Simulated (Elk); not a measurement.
# Does GdMg2Si2 carry moments in Elk?

Aim: find out whether GdMg2Si2 carries moments when they start parallel, and what they gain.

Main program and level: Elk 11.2.3 (patched build); PBE; all-electron APW+lo, Dirac cores, scalar-relativistic bands.

## (1) Starting point

It takes space group I4/mmm (No. 139, tetragonal). Conventional cell: a = 4.366 Å, b = 4.366 Å, c = 10.776 Å, α = 90.00°, β = 90.00°, γ = 90.00°. Nearest to Gd lie 8 Si at 3.34 Å and 8 Mg at 3.47 Å. Nearest to Mg lie 4 Si at 2.60 Å and 4 Mg at 3.09 Å and 4 Gd at 3.47 Å. Nearest to Si lie 1 Si at 2.56 Å and 4 Mg at 2.60 Å and 4 Gd at 3.34 Å. invented: EuZn2Ge2 (I4/mmm) with Si for Ge, Mg for Zn, Gd for Eu. Farther neighbours are not listed.

The cell is a made-up one and need not be a known phase.

The settings of this session are not all sound (see the inputs), so it shows what such settings give, not the properties of the crystal.

## (2) Order 1, typed as ferro +

The parallel start comes first: it fits the smallest cell, keeps the most symmetry and shows whether parallel moments form.

Moments are seeded by fields in the spheres (the last three columns under atoms), set against the wanted direction and reduced each loop.

Contents of elk.in:

```
tasks
  0
  33
  73

xctype
  20

rgkmax
  5.5

nempty
  5

swidth
  0.002

reducebf
  0.6

epsengy
  1e-05

maxscl
  100

lmaxi
  3

spinpol
  .true.

sppath
  './'

avec
  -4.12497355333 4.12497355333 10.18211836977
  4.12497355333 -4.12497355333 10.18211836977
  4.12497355333 4.12497355333 -10.18211836977

atoms
  3
  'Gd.in'
  1
  0.0000000000 0.0000000000 0.0000000000   0.000000 0.000000 -0.750000
  'Mg.in'
  2
  0.2500000000 0.7500000000 0.5000000000   0.000000 0.000000 0.000000
  0.7500000000 0.2500000000 0.5000000000   0.000000 0.000000 0.000000
  'Si.in'
  2
  0.6186613400 0.6186613400 0.0000000000   0.000000 0.000000 0.000000
  0.3813386600 0.3813386600 0.0000000000   0.000000 0.000000 0.000000

ngridk
  8 8 8

plot3d
  0 0 0
  1 0 0
  0 1 0
  0 0 1
  32 32 32
```

The run is started by

```
$ OMP_NUM_THREADS=4 elk
```

Numbers of over 12 decimals in the logs are rounded to 6 here.

Output:

```text
Warning(init1): few empty states an atom for a second variation :    5.000000000
 they are its basis, with spin, DFT+U, afieldc (12 by default), in Hartree-Fock and RDMFT; 30 and more for pressures
Warning(gndstate): core states of species 3 leak from the muffin-tin :   0.1341252635E-02

--- INFO.OUT ---
┌─────────────────────────┐
│ Elk code version 11.2.3 │
└─────────────────────────┘

All units are atomic (Hartree, Bohr, etc.)

┌─────────────────────────────────────────────────┐
│ Ground-state run starting from atomic densities │
└─────────────────────────────────────────────────┘

Lattice vectors :
  -4.124973553       4.124973553       10.18211837
   4.124973553      -4.124973553       10.18211837
   4.124973553       4.124973553      -10.18211837

Reciprocal lattice vectors :
 -0.1626461955E-16  0.7616031019      0.3085401819
  0.7616031019     -0.1626461955E-16  0.3085401819
  0.7616031019      0.7616031019      0.1463085608E-16

Unit cell volume      :    693.0115452
Brillouin zone volume :   0.3579308529

Muffin-tin inner radius fraction :   0.1000000000E-01

Nuclei treated as point charges

Species : 1 (Gd)
 parameters loaded from : Gd.in
 name : gadolinium
 nuclear charge    :   -64.00000000
 electronic charge :    64.00000000
 atomic mass :    286649.2145
 muffin-tin radius :    2.800000000
 number of radial points in muffin-tin :   1393
 inner part over the whole radius :   0.9992705866E-02
 number on inner part of muffin-tin    :    998
 approximate nuclear radius :   0.9600684756E-04
 number of mesh points to nuclear radius :    511
 atomic positions (lattice), magnetic fields (Cartesian) :
  1 :   0.00000000  0.00000000  0.00000000    0.00000000  0.00000000 -0.75000000

Species : 2 (Mg)
 parameters loaded from : Mg.in
 name : magnesium
 nuclear charge    :   -12.00000000
 electronic charge :    12.00000000
 atomic mass :    44305.30466
 muffin-tin radius :    2.200000000
 number of radial points in muffin-tin :    793
 inner part over the whole radius :   0.9941530515E-02
 number on inner part of muffin-tin    :    552
 approximate nuclear radius :   0.5710277704E-04
 number of mesh points to nuclear radius :    241
 atomic positions (lattice), magnetic fields (Cartesian) :
  1 :   0.25000000 -0.25000000  0.50000000    0.00000000  0.00000000  0.00000000
  2 :  -0.25000000  0.25000000  0.50000000    0.00000000  0.00000000  0.00000000

Species : 3 (Si)
 parameters loaded from : Si.in
 name : silicon
 nuclear charge    :   -14.00000000
 electronic charge :    14.00000000
 atomic mass :    51196.73458
 muffin-tin radius :    2.200000000
 number of radial points in muffin-tin :    793
 inner part over the whole radius :   0.9899632250E-02
 number on inner part of muffin-tin    :    553
 approximate nuclear radius :   0.5963282101E-04
 number of mesh points to nuclear radius :    246
 atomic positions (lattice), magnetic fields (Cartesian) :
  1 :  -0.38133866 -0.38133866  0.00000000    0.00000000  0.00000000  0.00000000
  2 :   0.38133866  0.38133866  0.00000000    0.00000000  0.00000000  0.00000000

Total number of atoms per unit cell :    5
Total muffin-tin volume :    270.3612750
 ratio of muffin-tin to unit cell volume :   0.3901252105

Spin treatment :
 spin-polarised
 global magnetic field (Cartesian) :    0.000000000       0.000000000       0.000000000
 collinear magnetisation in z-direction

Number of Bravais lattice symmetries :   16
Number of crystal symmetries         :   16
Crystal has inversion symmetry
Real symmetric eigensolver will be used

k-point grid :      8     8     8
k-point offset :    0.000000000       0.000000000       0.000000000
k-point set is reduced with full crystal symmetry group
Total number of k-points :       59

Muffin-tin radius times maximum |G+k| :    5.500000000
 using average radius
Maximum |G+k| for APW functions       :    2.370689655
Maximum (1/2)|G+k|²                   :    2.810084721
Maximum |G| for potential and density :    12.00000000
Constant for pseudocharge density :    8
 order of it for each species :   15  15  15
 order of it for pair densities of each species (exact exchange by exxq0 0: 15) :    8   4   4
Radial integration step length :    1

G-vector grid sizes :     45    45    45
Number of G-vectors :    20247

Maximum angular momentum used for
 APW functions            :    8
 outer part of muffin-tin :    6
 inner part of muffin-tin :    3

Total nuclear charge    :   -116.0000000
Total core charge       :    70.00000000
Total valence charge    :    46.00000000
Total excess charge     :    0.000000000
Total electronic charge :    116.0000000

Effective Wigner radius, rₛ :    1.125635956

Number of empty states         :     25
Total number of valence states :     98
Total number of core states    :     70

Third-order local-orbitals added for an l without core states : T
Total number of local-orbitals :     64

Exchange-correlation functional :     20     0     0
 Perdew-Burke-Ernzerhof, Phys. Rev. Lett. 77, 3865 (1996)
 gradient requirement :    1
 generalised gradient approximation (GGA)

Smearing type :    3
 Fermi-Dirac
Smearing width :   0.2000000000E-02
Effective electronic temperature (K) :    631.5500496

Mixing type :    3
 Broyden mixing, J. Phys. A: Math. Gen. 17, L317 (1984)

Kohn-Sham potential initialised from atomic data

┌──────────────────────────────┐
│ Self-consistent loop started │
└──────────────────────────────┘

┌─────────────────┐
│ Loop number : 1 │
└─────────────────┘

Energies :
 Fermi                       :     0.155958
 sum of occupied eigenvalues :     -7482.0867257115
 electron kinetic            :      13288.344151861
 core electron kinetic       :      12930.570247205
 Coulomb                     :     -25224.939023233
 Coulomb potential           :     -20330.587723504
 nuclear-nuclear             :     -1040.9506490543
 electron-nuclear            :     -28055.283967842
 Hartree                     :      3871.2955936626
 Madelung                    :     -15059.645161481
 xc potential                :     -439.28724034302
 xc effective B-field        :    -0.609302
 external B-field            :      0.000000
 exchange                    :     -319.81211649368
 correlation                 :     -5.662181
 electron entropic           :    -0.24691763493855E-02
 total energy                :     -12262.071638284
 (external B-field energy excluded from total)

Density of states at Fermi energy :    166.7789241
 (states/Hartree/unit cell)

Estimated indirect band gap :   0.1424888698E-03
 from k-point 55 to k-point 37
Estimated direct band gap   :   0.8320799464E-03
 at k-point 37

Charges :
 core                        :    70.00000000
[...]
species : 3 (Si)
   atom 1                    :  -0.7795424703E-02
   atom 2                    :  -0.7795424703E-02
 total in muffin-tins        :    6.667923115
 total moment                :    6.803179520

┌─────────────────┐
│ Loop number : 2 │
└─────────────────┘

Energies :
 Fermi                       :     0.156979
 sum of occupied eigenvalues :     -7481.9426231710
 electron kinetic            :      13296.150378058
 core electron kinetic       :      12937.957083032
 Coulomb                     :     -25224.448611055
 Coulomb potential           :     -20331.436391176
 nuclear-nuclear             :     -1040.9506490543
 electron-nuclear            :     -28053.456165547
 Hartree                     :      3869.9582035455
 Madelung                    :     -15058.730415467
 xc potential                :     -446.12918189689
 xc effective B-field        :    -0.613336
 external B-field            :      0.000000
 exchange                    :     -319.77736413423
 correlation                 :     -5.661703
 electron entropic           :    -0.23472854809062E-02
 total energy                :     -12253.739647505
 (external B-field energy excluded from total)

Density of states at Fermi energy :    158.3897347
 (states/Hartree/unit cell)

Estimated indirect band gap :   0.1941326808E-03
 from k-point 21 to k-point 37
Estimated direct band gap   :   0.1177294434E-02
 at k-point 37

Charges :
 core                        :    70.00000000
 valence                     :    46.00000000
 interstitial                :    8.359572827
 muffin-tins (core leakage)
  species : 1 (Gd)
   atom 1                    :    61.81323327     (  0.9788189715E-05)
  species : 2 (Mg)
   atom 1                    :    10.57167785     ( -0.9828258740E-07)
   atom 2                    :    10.57167785     ( -0.9828258740E-07)
  species : 3 (Si)
   atom 1                    :    12.34191910     (  0.1355448852E-02)
   atom 2                    :    12.34191910     (  0.1355448852E-02)
 total in muffin-tins        :    107.6404272
 total calculated charge     :    115.9972567
 total charge                :    116.0000000
 error                       :   0.2743333833E-02

Moments :
 interstitial                :   0.1373709193
 muffin-tins
  species : 1 (Gd)
   atom 1                    :    6.708646984
  species : 2 (Mg)
   atom 1                    :  -0.1198034391E-02
   atom 2                    :  -0.1198034391E-02
  species : 3 (Si)
   atom 1                    :  -0.7800253791E-02
   atom 2                    :  -0.7800253791E-02
 total in muffin-tins        :    6.690650408
 total moment                :    6.828021327

RMS change in Kohn-Sham potential (target) :    2.508974162     (  0.1000000000E-05)
Absolute change in total energy (target)   :    8.331990778     (  0.1000000000E-04)

[... loops 3 to 25 left out ...]

┌──────────────────┐
│ Loop number : 26 │
└──────────────────┘

Energies :
 Fermi                       :     0.226780
 sum of occupied eigenvalues :     -7474.3538584899
 electron kinetic            :      13284.191768181
 core electron kinetic       :      12930.031105866
 Coulomb                     :     -25220.369496257
 Coulomb potential           :     -20334.761377471
 nuclear-nuclear             :     -1040.9506490543
 electron-nuclear            :     -28042.076623922
 Hartree                     :      3862.6577767196
 Madelung                    :     -15052.988807521
 xc potential                :     -423.14501574089
 xc effective B-field        :    -0.639233
 external B-field            :      0.000000
 exchange                    :     -319.47387852822
 correlation                 :     -5.663669
 electron entropic           :    -0.14988799958300E-02
 total energy                :     -12261.316774408
 (external B-field energy excluded from total)

Density of states at Fermi energy :    106.7799763
 (states/Hartree/unit cell)

Estimated indirect band gap :   0.7261445844E-03
 from k-point 55 to k-point 9
Estimated direct band gap   :   0.1740547000E-02
 at k-point 19

Charges :
 core                        :    70.00000000
 valence                     :    46.00000000
 interstitial                :    8.508807516
 muffin-tins (core leakage)
  species : 1 (Gd)
   atom 1                    :    61.89556051     (  0.9970569636E-05)
  species : 2 (Mg)
   atom 1                    :    10.59115028     ( -0.9828258696E-07)
   atom 2                    :    10.59115028     ( -0.9828258696E-07)
  species : 3 (Si)
   atom 1                    :    12.20666571     (  0.1341252642E-02)
   atom 2                    :    12.20666571     (  0.1341252642E-02)
 total in muffin-tins        :    107.4911925
 total calculated charge     :    115.9972751
 total charge                :    116.0000000
 error                       :   0.2724884471E-02

Moments :
 interstitial                :   0.2825758849
 muffin-tins
  species : 1 (Gd)
   atom 1                    :    6.931993780
  species : 2 (Mg)
   atom 1                    :   0.1093235099E-02
   atom 2                    :   0.1093235099E-02
  species : 3 (Si)
   atom 1                    :  -0.1033438898E-01
   atom 2                    :  -0.1033438898E-01
 total in muffin-tins        :    6.913511473
 total moment                :    7.196087357

RMS change in Kohn-Sham potential (target) :   0.3060249811E-07 (  0.1000000000E-05)
Absolute change in total energy (target)   :   0.5633555702E-06 (  0.1000000000E-04)

Convergence targets achieved

┌──────────────────┐
│ Loop number : 27 │
└──────────────────┘

Energies :
 Fermi                       :     0.226780
 sum of occupied eigenvalues :     -7474.3538590964
 electron kinetic            :      13284.191768092
 core electron kinetic       :      12930.031104326
 Coulomb                     :     -25220.369498017
 Coulomb potential           :     -20334.761373397
 nuclear-nuclear             :     -1040.9506490543
 electron-nuclear            :     -28042.076631497
 Hartree                     :      3862.6577825343
 Madelung                    :     -15052.988811319
 xc potential                :     -423.14502057947
 xc effective B-field        :    -0.639233
 external B-field            :      0.000000
 exchange                    :     -319.47387859894
 correlation                 :     -5.663669
 electron entropic           :    -0.14988828282711E-02
 total energy                :     -12261.316776349
 (external B-field energy excluded from total)

Density of states at Fermi energy :    106.7802408
 (states/Hartree/unit cell)

Estimated indirect band gap :   0.7261712575E-03
 from k-point 55 to k-point 9
Estimated direct band gap   :   0.1740472970E-02
 at k-point 19

Charges :
 core                        :    70.00000000
 valence                     :    46.00000000
 interstitial                :    8.508807543
 muffin-tins (core leakage)
  species : 1 (Gd)
   atom 1                    :    61.89556053     (  0.9970567604E-05)
  species : 2 (Mg)
   atom 1                    :    10.59115028     ( -0.9828258873E-07)
   atom 2                    :    10.59115028     ( -0.9828258873E-07)
  species : 3 (Si)
   atom 1                    :    12.20666569     (  0.1341252635E-02)
   atom 2                    :    12.20666569     (  0.1341252635E-02)
 total in muffin-tins        :    107.4911925
 total calculated charge     :    115.9972751
 total charge                :    116.0000000
 error                       :   0.2724884389E-02

Moments :
 interstitial                :   0.2825733391
 muffin-tins
  species : 1 (Gd)
   atom 1                    :    6.931992417
  species : 2 (Mg)
   atom 1                    :   0.1093160788E-02
   atom 2                    :   0.1093160788E-02
  species : 3 (Si)
   atom 1                    :  -0.1033436336E-01
   atom 2                    :  -0.1033436336E-01
 total in muffin-tins        :    6.913510012
 total moment                :    7.196083351

┌──────────────────────────────┐
│ Self-consistent loop stopped │
└──────────────────────────────┘

Warning : core states of species 3 leak from the muffin-tin :   0.1341252635E-02

Wrote STATE.OUT
```

It took 4.4 min on 4 threads of Arm Neoverse V1, shared host; peak memory 0.56 GiB; 17 min of CPU time.

Spin moment in the muffin-tin sphere by atom:

| atom | spin moment in the muffin-tin sphere (μB) |
| --- | --- |
| Gd1 | 6.93 |
| Mg2 | 0.00 |
| Mg3 | 0.00 |
| Si4 | -0.01 |
| Si5 | -0.01 |

This step gave:

```
density of states at the Fermi level : 3.924 states/eV/cell
moment between the spheres           : 0.2826 μB
magnetization                        : 7.196 μB
final state                          : ferromagnetic
```

After 27 cycles the largest moment stands at 6.93 μB.

[end of part 1 of 2]

[Logs and program files are shortened in this print: banners, set-up blocks, solver, clock and traceback lines can be left out without a mark of their own.]

[Logs are printed without paths, hosts, clocks, repeated set-up lines and the standing remarks that a program may print on its own settings, such as how far it seeks lower states.]

[Hosts, paths, dates, database ids (printed as entryN), source tags and the programs' standing remarks are cut or masked in the printed files.]

[Where a cell is said to come from a database of computed structures, the database is the Materials Project.]
